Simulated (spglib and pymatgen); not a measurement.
An unreduced description of a crystal follows.

```
CELL_PARAMETERS angstrom
      7.94340     0.00000     0.00000
     -1.86579   -13.09187     7.81638
      0.00000   -13.09187     0.00000
ATOMIC_POSITIONS crystal
  S  0.30942 0.25724 0.44255
  S  0.47409 0.28996 0.71979
  S  0.78098 0.18406 0.43297
  S  0.61631 0.65134 0.85841
  S  0.30942 0.75724 0.35979
  S  0.07430 0.97629 0.43834
  S  0.78098 0.68406 0.51573
  S  0.01610 0.46501 0.43718
  S  0.01610 0.96501 0.94962
  S  0.47409 0.78996 0.01711
  S  0.61631 0.15134 0.15573
  S  0.07430 0.47629 0.92590
  Tl 0.09322 0.50004 0.15639
  Tl 0.86595 0.67867 0.71014
  Tl 0.64996 0.00526 0.10310
  Tl 0.44044 0.43604 0.77242
  Tl 0.99718 0.94126 0.71913
  Tl 0.09322 0.00004 0.16035
  Tl 0.99718 0.44126 0.71517
  Tl 0.39306 0.80254 0.55020
  Tl 0.44044 0.93604 0.67232
  Tl 0.69734 0.13876 0.71398
  Tl 0.69734 0.63876 0.32532
  Tl 0.86595 0.17867 0.24934
  Tl 0.22445 0.76263 0.16538
  Tl 0.39306 0.30254 0.16154
  Tl 0.64996 0.50526 0.20320
  Tl 0.22445 0.26263 0.62618
```

**Question.** Determine the space group and list the independent atoms.

**Answer.** Monoclinic, point group 2/m, Pearson symbol mP28; the primitive cell holds 28 atoms. Sites, in one of the equivalent choices of origin:

Space group P2₁/c (No. 14); a = 7.943 Å, b = 13.092 Å, c = 8.036 Å, α = γ = 90.00°, β = 103.43°

```csv
atom,site,symmetry,x,y,z
Tl,4e,1,0.3207,0.2304,0.4580
Tl,4e,1,0.8479,0.3057,0.0819
Tl,4e,1,0.1048,0.5501,0.2846
Tl,4e,1,0.5480,0.4980,0.2794
S,4e,1,0.0711,0.3513,0.4307
S,4e,1,0.5291,0.2438,0.2556
S,4e,1,0.2358,0.0414,0.4634
```

The structure is the DFT-relaxed one (GGA, GGA+U or r2SCAN) of Materials Project entry mp-2753. Worked out with spglib and pymatgen to 0.01 Å.
